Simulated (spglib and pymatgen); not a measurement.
Ga7Pt3 structure problem

This cell was written in a non-standard basis with a shifted origin.

```cif
data_Ga14Pt6
_chemical_formula_sum 'Ga14 Pt6'
_space_group_name_H-M_alt 'P 1'
_space_group_IT_number 1
_cell_length_a 8.79844
_cell_length_b 7.61967
_cell_length_c 12.44287
_cell_angle_alpha 35.264
_cell_angle_beta 135.000
_cell_angle_gamma 125.264
loop_
_space_group_symop_operation_xyz
  'x, y, z'
loop_
_atom_site_label
_atom_site_type_symbol
_atom_site_fract_x
_atom_site_fract_y
_atom_site_fract_z
_atom_site_occupancy
Ga1 Ga 0.89991 0.80941 0.84557 1
Ga2 Ga 0.89991 0.80941 0.17397 1
Ga3 Ga 0.14991 0.13781 0.34557 1
Ga4 Ga 0.57151 0.46621 0.51717 1
Ga5 Ga 0.39991 0.63781 0.59557 1
Ga6 Ga 0.14991 0.13781 0.59557 1
Ga7 Ga 0.64991 0.13781 0.09557 1
Ga8 Ga 0.39991 0.63781 0.09557 1
Ga9 Ga 0.22831 0.80941 0.17397 1
Ga10 Ga 0.89991 0.46621 0.84557 1
Ga11 Ga 0.89991 0.46621 0.51717 1
Ga12 Ga 0.22831 0.46621 0.84557 1
Ga13 Ga 0.64991 0.13781 0.34557 1
Ga14 Ga 0.57151 0.80941 0.84557 1
Pt1 Pt 0.89991 0.45563 0.18666 1
Pt2 Pt 0.89991 0.81999 0.50448 1
Pt3 Pt 0.24100 0.13781 0.18666 1
Pt4 Pt 0.24100 0.13781 0.84557 1
Pt5 Pt 0.55882 0.13781 0.50448 1
Pt6 Pt 0.55882 0.13781 0.84557 1
```

### Question
Reduce this cell to its standard setting and name the space group.

### Answer
Cubic, point group m-3m, Pearson symbol cI40; the primitive cell holds 20 atoms. Sites, in one of the equivalent choices of origin:

Space group Im-3m (No. 229); a = b = c = 8.7984 Å, α = β = γ = 90.00°

| atom | site | symmetry | x | y | z |
|---|---|---|---|---|---|
| Ga | 12d | -4m.2 | 0.0000 | 0.2500 | 0.5000 |
| Ga | 16f | .3m | 0.1642 | 0.1642 | 0.1642 |
| Pt | 12e | 4m.m | 0.0000 | 0.0000 | 0.3411 |

Structure: Materials Project mp-1188512, relaxed with DFT. Worked out with spglib and pymatgen to 0.01 Å.
